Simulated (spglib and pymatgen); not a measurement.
Space group C2/m (No. 12); a = 11.157 Å, b = 6.169 Å, c = 4.885 Å, α = 90.00°, β = 111.10°, γ = 90.00°

```tsv
atom	site	symmetry	x	y	z
Ca	4i	m	0.2751	0.0000	0.3395
V	2c	2/m	0.5000	0.5000	0.5000
V	4g	2	0.0000	0.2707	0.0000
O	4i	m	0.3955	0.0000	0.0401
O	4i	m	0.0987	0.0000	0.8950
O	8j	1	0.1036	0.2193	0.3880
```

**Question.** Expand the sites to the full conventional cell.

**Answer.** 26 atoms, in fractional coordinates:

| atom | x | y | z |
|---|---|---|---|
| Ca | 0.2249 | 0.5000 | 0.6605 |
| Ca | 0.2751 | 0.0000 | 0.3395 |
| Ca | 0.7249 | 0.0000 | 0.6605 |
| Ca | 0.7751 | 0.5000 | 0.3395 |
| V | 0.0000 | 0.0000 | 0.5000 |
| V | 0.5000 | 0.5000 | 0.5000 |
| V | 0.0000 | 0.2707 | 0.0000 |
| V | 0.0000 | 0.7293 | 0.0000 |
| V | 0.5000 | 0.2293 | 0.0000 |
| V | 0.5000 | 0.7707 | 0.0000 |
| O | 0.1045 | 0.5000 | 0.9599 |
| O | 0.3955 | 0.0000 | 0.0401 |
| O | 0.6045 | 0.0000 | 0.9599 |
| O | 0.8955 | 0.5000 | 0.0401 |
| O | 0.0987 | 0.0000 | 0.8950 |
| O | 0.4013 | 0.5000 | 0.1050 |
| O | 0.5987 | 0.5000 | 0.8950 |
| O | 0.9013 | 0.0000 | 0.1050 |
| O | 0.1036 | 0.2193 | 0.3880 |
| O | 0.1036 | 0.7807 | 0.3880 |
| O | 0.3964 | 0.2807 | 0.6120 |
| O | 0.3964 | 0.7193 | 0.6120 |
| O | 0.6036 | 0.2807 | 0.3880 |
| O | 0.6036 | 0.7193 | 0.3880 |
| O | 0.8964 | 0.2193 | 0.6120 |
| O | 0.8964 | 0.7807 | 0.6120 |

Structure: Materials Project mp-1284741, relaxed with DFT. (spglib and pymatgen; tolerance 0.01 Å.)
